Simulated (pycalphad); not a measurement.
## Effect of Cu content in Mg-Al-Cu

CALPHAD calculation (pycalphad, COST 507 light-alloy database (1999)), 1 atm. These are 1990s assessments: newer ones move some temperatures and phases. Phase fractions are per mole of atoms. Diffusion is slow at the low end, where real alloys seldom reach equilibrium.

Task: One of these alloys has its liquidus at 610 °C, its solidus at 481 °C, and holds hcp 0.88, CUMG2 0.10, LAVES_C15 0.02 at 77 °C. Which?
A) Mg-0.52Al-17.37Cu (at.%)
B) Mg-0.52Al-23.16Cu (at.%)
C) Mg-0.52Al-11.58Cu (at.%)
D) Mg-0.52Al-4.34Cu (at.%)
E) Mg-0.52Al-5.79Cu (at.%)
F) Mg-0.52Al-1.45Cu (at.%)

Result: D, Mg-0.52Al-4.34Cu (at.%). The others: Mg-0.52Al-1.45Cu (at.%), liquidus 635, solidus 481; Mg-0.52Al-5.79Cu (at.%), liquidus 597, solidus 481; Mg-0.52Al-11.58Cu (at.%), liquidus 539, solidus 481; Mg-0.52Al-17.37Cu (at.%), liquidus 493, solidus 481; Mg-0.52Al-23.16Cu (at.%), liquidus 535, solidus 481

Database names, with the compositions (at.%) that they take in these runs: LAVES_C15: Cu 45-47 Mg 33 Al 19-22; CUMG2: Mg 67 Cu 33.
